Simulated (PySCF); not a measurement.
Gas-phase reaction: GaH3 + GaCl2 + H → 2 GaH2Cl

Computed with PySCF and rigid-rotor harmonic-oscillator thermochemistry at 1 bar. † marks an energy on the PBE0/def2-TZVP geometry and frequencies; other levels use their own. MP2 freezes the core. 6-31G* has spherical d functions here. Open shells (unrestricted): GaCl2 (multiplicity 2), H (multiplicity 2); the rest are closed-shell singlets. B3LYP is the form with VWN-RPA correlation. Ga: all electrons, no relativistic terms. GaH3, GaCl2, GaH2Cl: computed as isolated molecules; such fragments, hydroxides, amides, oligomers or adducts are transient or little studied in the gas. MP2 isn't extrapolated to the basis-set limit.

| level | ΔH°(298 K), kJ |
|---|---|
| B3LYP/6-31G* | ? |
| B3LYP/def2-TZVP† | -328 |
| BLYP/def2-TZVP† | -316 |
| HF/6-31G* | ? |
| HF/def2-TZVP† | -260 |
| MP2/def2-TZVPP† | ? |
| PBE0/def2-SVP† | -325 |
| ωB97X-V/def2-TZVP† | ? |

Q: What belongs in the gaps?

A: 
- B3LYP/6-31G*, ΔH°(298 K), kJ: -322
- HF/6-31G*, ΔH°(298 K), kJ: -260
- MP2/def2-TZVPP†, ΔH°(298 K), kJ: -332
- ωB97X-V/def2-TZVP†, ΔH°(298 K), kJ: -345
